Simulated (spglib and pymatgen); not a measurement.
Space group P6₃/mmc (No. 194); a = b = 5.492 Å, c = 4.406 Å, α = β = 90.00°, γ = 120.00°

| atom | site | symmetry | x | y | z |
|---|---|---|---|---|---|
| Tc | 6h | mm2 | 0.1669 | 0.3339 | 0.2500 |
| Re | 2d | -6m2 | 0.6667 | 0.3333 | 0.2500 |

Task: Which lines does a powder of this crystal give with neutron radiation (λ = 1.5401 Å)?

Result: Simulated powder pattern, neutron, λ = 1.5401 Å (kinematic, ideal powder, no thermal factors, coherent scattering alone; the 30 strongest lines at most, above 1 %, up to 2θ = 90°):

```csv
2θ (°),I/Imax (%),hkl
27.57,1.5,(1 0 -1 1)
37.79,21,(2 0 -2 0)
40.92,24,(0002)
43.18,100,(2 0 -2 1)
56.92,21,(2 0 -2 2)
68.23,32,(2 2 -4 0)
76.09,42,(2 0 -2 3)
80.73,6.6,(4 0 -4 0)
82.74,51,(2 2 -4 2)
84.26,38,(4 0 -4 1)
88.72,8.0,(0004)
```

The structure is the DFT-relaxed one (GGA, GGA+U or r2SCAN) of Materials Project entry mp-974492. Worked out with spglib and pymatgen to 0.01 Å.
